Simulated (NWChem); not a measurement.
CH7BN2O; SMILES COB(N)N

```xyz
12

B      0.0256    -0.5200    -0.0001
O      0.7154     0.6782    -0.0003
C      0.0546     1.9010    -0.0003
H     -0.5825     2.0380     0.8951
H      0.8013     2.7101    -0.0013
H     -0.5842     2.0371    -0.8946
N     -1.3968    -0.5592    -0.0006
H     -1.9752     0.2666     0.0024
H     -1.9242    -1.4189     0.0013
N      0.8185    -1.6968     0.0006
H      0.4522    -2.6355    -0.0028
H      1.8259    -1.6383    -0.0023
```
Atoms are numbered in this order, from 1.

All runs: NWChem. Pople sets run with spherical d functions. Geometry: optimised at PBE0/def2-SVP. GIAO values for the isolated, static molecule; σ is the absolute isotropic shielding, δ = σ(reference) − σ with the isolated reference molecule computed at the same levels (11B: boron trifluoride, 1H: tetramethylsilane, 15N: ammonia, 17O: water).

| level | δ B1 (ppm) | δ O2 (ppm) | δ H4 (rotor mean) (ppm) | δ N7 (ppm) | δ H8 (ppm) | δ H9 (ppm) | δ H12 (ppm) |
|---|---|---|---|---|---|---|---|
| LDA (Slater exchange, VWN5)/pcSseg-1 | 9.3 | 65.3 | 3.63 | 49.2 | 1.39 | 1.20 | 1.39 |
| B3LYP/6-31G* | 9.1 | ___ | ___ | ___ | ___ | ___ | ___ |
| BHandHLYP/pcSseg-1 | 11.7 | 41.7 | 3.36 | 37.9 | 1.45 | 1.25 | 1.48 |

Problem. Complete the blanks.

Solution. 
- B3LYP/6-31G*, δ O2 (ppm): 32.3
- B3LYP/6-31G*, δ H4 (rotor mean) (ppm): 3.41
- B3LYP/6-31G*, δ N7 (ppm): 29.9
- B3LYP/6-31G*, δ H8 (ppm): 0.91
- B3LYP/6-31G*, δ H9 (ppm): 0.64
- B3LYP/6-31G*, δ H12 (ppm): 0.81
